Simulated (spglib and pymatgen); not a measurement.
```yaml
crystal:
  lattice:
    - [6.86362, 0.00000, 0.00000]
    - [2.29145, 8.41027, 0.00000]
    - [0.17185, 1.48331, 9.11461]
  atoms:
    - { symbol: Nb, position: [0.51290, 0.64280, 0.63490] }
    - { symbol: Nb, position: [0.48710, 0.35720, 0.36510] }
    - { symbol: Te, position: [0.18430, 0.90410, 0.16500] }
    - { symbol: Te, position: [0.81570, 0.09590, 0.83500] }
    - { symbol: Te, position: [0.08260, 0.19570, 0.98810] }
    - { symbol: Te, position: [0.91740, 0.80430, 0.01190] }
    - { symbol: Cl, position: [0.45650, 0.17250, 0.18950] }
    - { symbol: Cl, position: [0.54350, 0.82750, 0.81050] }
    - { symbol: Cl, position: [0.38590, 0.48320, 0.82950] }
    - { symbol: Cl, position: [0.61410, 0.51680, 0.17050] }
    - { symbol: Cl, position: [0.81790, 0.19930, 0.42510] }
    - { symbol: Cl, position: [0.18210, 0.80070, 0.57490] }
    - { symbol: Cl, position: [0.14760, 0.52220, 0.28470] }
    - { symbol: Cl, position: [0.85240, 0.47780, 0.71530] }
    - { symbol: Cl, position: [0.34300, 0.20190, 0.54590] }
    - { symbol: Cl, position: [0.65700, 0.79810, 0.45410] }
    - { symbol: O, position: [0.50000, 0.50000, 0.50000] }
```

Question: Compute the reciprocal basis b1, b2, b3 (a_i·b_j = 2π δ_ij).

Answer: rows in 1/Å:
```
 0.9154  -0.2494   0.0233
 0.0000   0.7471  -0.1216
 0.0000   0.0000   0.6894
```

Zone volume 0.4715 Å⁻³.

Question: How many irreducible k-points remain of a Γ-centred 4×4×4 mesh, with time reversal?

Answer: 36 of 64.

Coordinates from mp-555641 of the Materials Project (computed, not measured). (spglib and pymatgen; tolerance 0.01 Å.)
